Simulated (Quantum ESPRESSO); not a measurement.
Field gradients of Rb$_{3}$AlF$_{6}$ from PBE PAW (JTH datasets; density from pw.x of a modified build of Quantum ESPRESSO, gradients reconstructed from it by a script). The input of pw.x:

```
&CONTROL
  calculation = 'scf'
  prefix = 'x'
  pseudo_dir = './pseudo'
  outdir = './out'
  tprnfor = .true.
/
&SYSTEM
  ibrav = 0
  nat = 10
  ntyp = 3
  ecutwfc = 45
  ecutrho = 180
  occupations = 'fixed'
  nbnd = 40
/
&ELECTRONS
  conv_thr = 1e-11
/
ATOMIC_SPECIES
Rb 85.468 Rb.GGA_PBE-JTH.UPF
Al 26.982 Al.GGA_PBE-JTH.UPF
F 18.998 F.GGA_PBE-JTH.UPF
CELL_PARAMETERS angstrom
    0.000000000000     4.422310000000     4.422310000000
    4.422310000000     0.000000000000     4.422310000000
    4.422310000000     4.422310000000     0.000000000000
ATOMIC_POSITIONS crystal
Rb     0.750000000000     0.750000000000     0.750000000000
Rb     0.250000000000     0.250000000000     0.250000000000
Rb     0.500000000000     0.500000000000     0.500000000000
Al     0.000000000000     0.000000000000     0.000000000000
F      0.795160000000     0.204840000000     0.204840000000
F      0.204840000000     0.795160000000     0.795160000000
F      0.204840000000     0.795160000000     0.204840000000
F      0.795160000000     0.204840000000     0.795160000000
F      0.204840000000     0.204840000000     0.795160000000
F      0.795160000000     0.795160000000     0.204840000000
K_POINTS automatic
5 5 5 0 0 0
```
Geometry: a computed entry of the Materials Project; it was not checked against measured cells. It is Rb3AlF6 in Fm-3m; whether this form has been observed was not checked. Stability against distortions was not tested. Forces on the atoms reach 0.30 eV/Å at this level.

Vzz is the sum of three terms, each taken along its main axis: the smooth valence density, the ions (nucleus and frozen core) with the augmentation charges of all other spheres, and the all-electron minus smooth density in the atom's own sphere. The split hangs on the datasets.  Cores are frozen. Against all-electron runs on small test molecules, this scheme's |Vzz| missed by −6 to +4 % (−29 % in KF) on F.

| site | smooth valence density | ions and other spheres | own sphere | Vzz (a.u.) |
|---|---|---|---|---|
| F (atoms 5, 6, 7, 8, 9, 10) | -0.180 | 0.280 | ? | ? |

Task: What belongs in the gaps?

Result: 
- F (atoms 5, 6, 7, 8, 9, 10), own sphere: 0.430
- F (atoms 5, 6, 7, 8, 9, 10), Vzz (a.u.): 0.530
